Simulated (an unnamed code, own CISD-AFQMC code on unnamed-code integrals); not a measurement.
Members of the series nitrenes, diatomics and small unsaturated species; each row names its spin state. Gas-phase values, no solvent. One relaxed conformer stands for each flexible species; it need not be the lowest. Strings in code marks are SMILES.

Quantity: adiabatic spin-state energy, in kJ/mol. The DFT solution of `[BH]` and `[CH+]` is unstable or spin-contaminated; the geometry comes from it. HF references are unrestricted for open shells and restricted for singlets. The restricted reference of `[BH]`, `[AlH]`, `[CH+]` and `[SiH+]` is unstable towards unrestricted orbitals. AFQMC values (own CISD-AFQMC code on the unnamed code integrals) carry a statistical error of up to ±0.44 kJ/mol (one standard error) and the bias of the phaseless constraint.

Level 1: composite: frozen-core CCSD(T) with HF/cc-pVQZ and the correlation energy extrapolated as X^-3 from cc-pVTZ and cc-pVQZ, plus full CI minus CCSD(T) in cc-pVDZ // B3LYP-D3(BJ)/def2-TZVP (unnamed code)
Level 2: composite: frozen-core CCSD(T) with HF/cc-pVQZ and the correlation energy extrapolated as X^-3 from cc-pVTZ and cc-pVQZ, plus full CI minus CCSD(T) in cc-pVTZ // B3LYP-D3(BJ)/def2-TZVP (unnamed code)
Level 3: frozen-core phaseless AFQMC with a CISD trial state/cc-pVDZ // B3LYP-D3(BJ)/def2-TZVP (own CISD-AFQMC code on the unnamed code integrals)
Level 4: PBE/cc-pVTZ // B3LYP-D3(BJ)/def2-TZVP (unnamed code)

| species | level 1 | level 2 | level 3 | level 4 |
|---|---|---|---|---|
| `[BH]`: multiplicity 3 minus multiplicity 1 | 128.3 | 128.3 | 124.9 | 90.8 |
| `[CH+]`: multiplicity 3 minus multiplicity 1 | 117.4 | 117.3 | 111.2 | 74.1 |
| `[AlH]`: multiplicity 3 minus multiplicity 1 | 181.3 | 181.3 | 177.2 | 163.0 |
| `[SiH+]`: multiplicity 3 minus multiplicity 1 | 218.7 | 218.6 | 211.7 | 192.5 |
